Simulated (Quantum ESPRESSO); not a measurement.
Output of a Quantum ESPRESSO run (abridged):

```
     Message from routine setup:
     using ibrav=0 with symmetry is DISCOURAGED, use correct ibrav instead
     G-vector sticks info
     --------------------
     sticks:   dense  smooth     PW     G-vecs:    dense   smooth      PW
     Sum         421     283     91                 5769     3119     609

     bravais-lattice index     =            0
     lattice parameter (alat)  =       5.3856  a.u.
     unit-cell volume          =     110.4578 (a.u.)^3
     number of atoms/cell      =            1
     number of atomic types    =            1
     number of electrons       =         3.00
     number of Kohn-Sham states=            6
     kinetic-energy cutoff     =      35.0000  Ry
     charge density cutoff     =     210.0000  Ry
     scf convergence threshold =      1.0E-10
     mixing beta               =       0.7000
     number of iterations used =            8  plain     mixing
     Exchange-correlation= PBE
                           (   1   4   3   4   0   0   0)

     crystal axes: (cart. coord. in units of alat)
               a(1) = (   0.000000   0.707107   0.707107 )
               a(2) = (   0.707107   0.000000   0.707107 )
               a(3) = (   0.707107   0.707107   0.000000 )

     reciprocal axes: (cart. coord. in units 2 pi/alat)
               b(1) = ( -0.707107  0.707107  0.707107 )
               b(2) = (  0.707107 -0.707107  0.707107 )
               b(3) = (  0.707107  0.707107 -0.707107 )

     ./Al.pbe-n-rrkjus_psl.1.0.0.UPF
     Pseudo is Ultrasoft + core correction, Zval =  3.0
     Using radial grid of 1135 points,  6 beta functions with:
     Q(r) pseudized with 0 coefficients

     atomic species   valence    mass     pseudopotential
     Al                3.00    26.98150     Al( 1.00)

     48 Sym. Ops., with inversion, found

   Cartesian axes

     site n.     atom                  positions (alat units)
         1        Al     tau(   1) = (   0.0000000   0.0000000   0.0000000  )

   Crystallographic axes

     site n.     atom                  positions (cryst. coord.)
         1        Al     tau(   1) = (  0.0000000  0.0000000  0.0000000  )

     number of k points=    47  Fermi-Dirac smearing, width (Ry)=  0.0073
                       cart. coord. in units 2pi/alat
        k(    1) = (   0.0000000   0.0000000   0.0000000), wk =   0.0020000
        k(    2) = (   0.0707107   0.0707107  -0.0707107), wk =   0.0160000
        k(    3) = (   0.1414214   0.1414214  -0.1414214), wk =   0.0160000
   [... 44 lines left out ...]

     Dense  grid:     5769 G-vectors     FFT dimensions: (  25,  25,  25)

     Smooth grid:     3119 G-vectors     FFT dimensions: (  24,  24,  24)

     Initial potential from superposition of free atoms

     starting charge       2.9978, renormalised to       3.0000

     Self-consistent Calculation

     iteration #  1     ecut=    35.00 Ry     beta= 0.70
     Davidson diagonalization with overlap

---- Real-time Memory Report at c_bands before calling an iterative solver
            60 MiB given to the printing process from OS
            11 MiB allocation reported by mallinfo(arena+hblkhd)
------------------
     ethr =  1.00E-02,  avg # of iterations =  6.0

     Threshold (ethr) on eigenvalues was too large:
     Diagonalizing with lowered threshold

     Davidson diagonalization with overlap

---- Real-time Memory Report at c_bands before calling an iterative solver
            64 MiB given to the printing process from OS
            27 MiB allocation reported by mallinfo(arena+hblkhd)
------------------
     ethr =  1.87E-04,  avg # of iterations =  3.0

     total energy              =      -5.03910905 Ry
     estimated scf accuracy    <       0.00550713 Ry

     iteration #  2     ecut=    35.00 Ry     beta= 0.70
     Davidson diagonalization with overlap

---- Real-time Memory Report at c_bands before calling an iterative solver
            65 MiB given to the printing process from OS
            28 MiB allocation reported by mallinfo(arena+hblkhd)
------------------
     ethr =  1.84E-04,  avg # of iterations =  1.0

     total energy              =      -5.03908166 Ry
     estimated scf accuracy    <       0.00039020 Ry

     iteration #  3     ecut=    35.00 Ry     beta= 0.70
     Davidson diagonalization with overlap

---- Real-time Memory Report at c_bands before calling an iterative solver
            65 MiB given to the printing process from OS
            28 MiB allocation reported by mallinfo(arena+hblkhd)
------------------
     ethr =  1.30E-05,  avg # of iterations =  3.1

     total energy              =      -5.03909152 Ry
     estimated scf accuracy    <       0.00000058 Ry

     iteration #  4     ecut=    35.00 Ry     beta= 0.70
     Davidson diagonalization with overlap

---- Real-time Memory Report at c_bands before calling an iterative solver
            65 MiB given to the printing process from OS
            28 MiB allocation reported by mallinfo(arena+hblkhd)
------------------
     ethr =  1.93E-08,  avg # of iterations =  3.2

     total energy              =      -5.03909231 Ry
     estimated scf accuracy    <          3.9E-09 Ry

     iteration #  5     ecut=    35.00 Ry     beta= 0.70
     Davidson diagonalization with overlap

---- Real-time Memory Report at c_bands before calling an iterative solver
            65 MiB given to the printing process from OS
            28 MiB allocation reported by mallinfo(arena+hblkhd)
------------------
     ethr =  1.28E-10,  avg # of iterations =  1.9

     End of self-consistent calculation

          k = 0.0000 0.0000 0.0000 (   387 PWs)   bands (ev):

    -3.2067  20.6462  20.6462  22.1954  22.1955  22.1955

     occupation numbers
     1.0000   0.0000   0.0000   0.0000   0.0000   0.0000

          k = 0.0707 0.0707-0.0707 (   375 PWs)   bands (ev):

    -2.9334  17.3618  19.9354  19.9354  22.8521  23.3146

     occupation numbers
     1.0000   0.0000   0.0000   0.0000   0.0000   0.0000

   [... 45 blocks of this kind left out ...]

     the Fermi energy is     8.1012 ev

!    total energy              =      -5.03909231 Ry
     estimated scf accuracy    <          3.4E-11 Ry
     smearing contrib. (-TS)   =      -0.00148640 Ry
     internal energy E=F+TS    =      -5.03760591 Ry

     The total energy is F=E-TS. E is the sum of the following terms:
     one-electron contribution =       2.96918359 Ry
     hartree contribution      =       0.00568823 Ry
     xc contribution           =      -2.59475723 Ry
     ewald contribution        =      -5.41772050 Ry

     convergence has been achieved in   5 iterations

     Forces acting on atoms (cartesian axes, Ry/au):

     atom    1 type  1   force =     0.00000000    0.00000000    0.00000000

     Total force =     0.000000     Total SCF correction =     0.000000

          total   stress  (Ry/bohr**3)                   (kbar)     P=        5.13
   0.00003486   0.00000000   0.00000000            5.13        0.00        0.00
   0.00000000   0.00003486   0.00000000            0.00        5.13        0.00
   0.00000000   0.00000000   0.00003486            0.00        0.00        5.13

   JOB DONE.
```

Task: What input produced this log?

Result: Other spellings and defaults could give the same log, and not every line can be read from it. The input that was run (DFT, PBE, plane waves, PSlibrary ultrasoft (PBE) pseudopotentials):

```fortran
&CONTROL
 calculation = 'scf',
 prefix = 'al',
 outdir = './out',
 pseudo_dir = './',
 verbosity = 'high',
 tprnfor = .true.,
 tstress = .true.,
/
&SYSTEM
 ibrav = 0,
 nat = 1,
 ntyp = 1,
 ecutwfc = 35,
 ecutrho = 210,
 occupations = 'smearing',
 smearing = 'fermi-dirac',
 degauss = 0.0073499,
/
&ELECTRONS
 conv_thr = 1.0d-10,
 mixing_beta = 0.7,
/
ATOMIC_SPECIES
Al    26.9815  Al.pbe-n-rrkjus_psl.1.0.0.UPF
ATOMIC_POSITIONS {angstrom}
Al    0.0000000000    0.0000000000    0.0000000000
K_POINTS {automatic}
10 10 10  0 0 0
CELL_PARAMETERS {bohr}
   0.0000000000     3.8082214398     3.8082214398
   3.8082214398     0.0000000000     3.8082214398
   3.8082214398     3.8082214398     0.0000000000
```

The starting cell comes from a database of computed structures (which also holds hypothetical and non-ambient phases and stackings), without a prior relaxation at this level. Its lattice was rescaled by a random factor within 2.5 % of one.
